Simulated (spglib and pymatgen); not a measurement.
Space group P2₁/m (No. 11); a = 13.187 Å, b = 4.213 Å, c = 14.779 Å, α = 90.00°, β = 102.45°, γ = 90.00°

```tsv
atom	site	symmetry	x	y	z
Dy	2e	m	0.3941	0.2500	0.2289
Dy	2e	m	0.6626	0.2500	0.1448
Dy	2e	m	0.6700	0.2500	0.4221
Dy	2e	m	0.0479	0.7500	0.3642
Sb	2e	m	0.1407	0.2500	0.2223
Sb	2e	m	0.1428	0.2500	0.5193
Sb	2e	m	0.1524	0.2500	0.8238
Sb	2e	m	0.4202	0.2500	0.0250
Sb	2e	m	0.0302	0.7500	0.1033
Sb	2e	m	0.8619	0.2500	0.3235
Sb	2e	m	0.2818	0.7500	0.0601
Sb	2e	m	0.2882	0.7500	0.3504
Sb	2e	m	0.4237	0.2500	0.7346
Sb	2e	m	0.4236	0.2500	0.4472
```

Problem. Do the factor-group analysis of the Γ-point phonons.

Solution. Point group 2/m, 28 atoms in the primitive cell, 84 modes. Γ = 28Ag + 14Bg + 14Au + 28Bu. Acoustic: Au + 2Bu. IR active: 13Au + 26Bu. Raman active: 28Ag + 14Bg. Silent: none. (Labels as in phonopy's character tables, standard setting.)

Structure: Materials Project mp-13451, relaxed with DFT. (spglib and pymatgen; tolerance 0.01 Å.)
